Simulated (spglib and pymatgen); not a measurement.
Simulated powder pattern, Co Kα, λ = 1.79026 Å (kinematic, ideal powder, no thermal factors, no anomalous dispersion; the 14 strongest lines at most, above 1 %, up to 2θ = 90°):

| 2θ (°) | I/Imax (%) |
|---|---|
| 13.98 | 52 |
| 29.75 | 40 |
| 29.80 | 89 |
| 29.92 | 100 |
| 30.02 | 75 |
| 30.06 | 42 |
| 30.06 | 81 |
| 31.57 | 35 |
| 31.73 | 32 |
| 33.18 | 39 |
| 33.22 | 73 |
| 33.26 | 35 |
| 52.29 | 37 |
| 52.31 | 30 |

Q: Pick the candidate that matches the pattern.
A. Ca(Ga3Te5)2, C2 (No. 5), a = 14.8348 Å, b = 14.6425 Å, c = 10.3584 Å, α = γ = 90.00°, β = 90.25°
B. In3GaTe4, I-42m (No. 121), a = b = 8.6139 Å, c = 7.0201 Å, α = β = γ = 90.00°
C. Zn3(GaTe3)2, C2 (No. 5), a = 13.7702 Å, b = 6.0638 Å, c = 8.6645 Å, α = γ = 90.00°, β = 109.34°
D. Sr(GaTe2)2, I422 (No. 97), a = b = 8.3399 Å, c = 6.7507 Å, α = β = γ = 90.00°

A: A, Ca(Ga3Te5)2, C2 (No. 5), a = 14.8348 Å, b = 14.6425 Å, c = 10.3584 Å, α = γ = 90.00°, β = 90.25°

Other candidates: In3GaTe4, DFT-relaxed, Materials Project mp-1223857; Zn3(GaTe3)2, DFT-relaxed, Materials Project mp-1215666; Sr(GaTe2)2, DFT-relaxed, Materials Project mp-33880.

Structure: Materials Project mp-675750, relaxed with DFT. Worked out with spglib and pymatgen to 0.01 Å.
